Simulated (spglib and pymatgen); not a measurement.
Film: CdCo3N, Pm-3m (No. 221), a = b = c = 3.8550 Å, α = β = γ = 90.00°.

Substrate: Pt, Fm-3m (No. 225), a = b = c = 3.9432 Å, α = β = γ = 90.00°; face (111).

Question: Find a small coincidence cell for low-index faces of CdCo3N on Pt (111), and its misfit.

Answer: This is not unique; one that fits is lattice matching after Zur and McGill, cells up to 250 Å², about 3 % in length and 1 % in angle, strain as put on the film; geometry alone, chemistry at the interface ignored.

| film face | film meshes | substrate meshes | area (Å²) | side 1 (Å) | side 2 (Å) | angle (°) | strain 1 (%) | strain 2 (%) |
|---|---|---|---|---|---|---|---|---|
| (001) | 7 | 16 | 107.7 | 5.58 | 19.52 | 81.8 | +2.3 | +1.3 |
| (110) | 5 | 16 | 107.7 | 5.58 | 19.32 | 90.0 | +2.3 | +0.2 |
| (111) | 1 | 4 | 26.9 | 5.58 | 5.58 | 60.0 | +2.3 | +2.3 |
| (211) | 5 | 28 | 188.5 | 5.58 | 33.81 | 90.0 | +2.3 | +1.3 |

Pt: The structure is the DFT-relaxed one (GGA, GGA+U or r2SCAN) of Materials Project entry mp-126.

Coordinates from mp-1017553 of the Materials Project (computed, not measured). By spglib and pymatgen, symprec 0.01 Å.
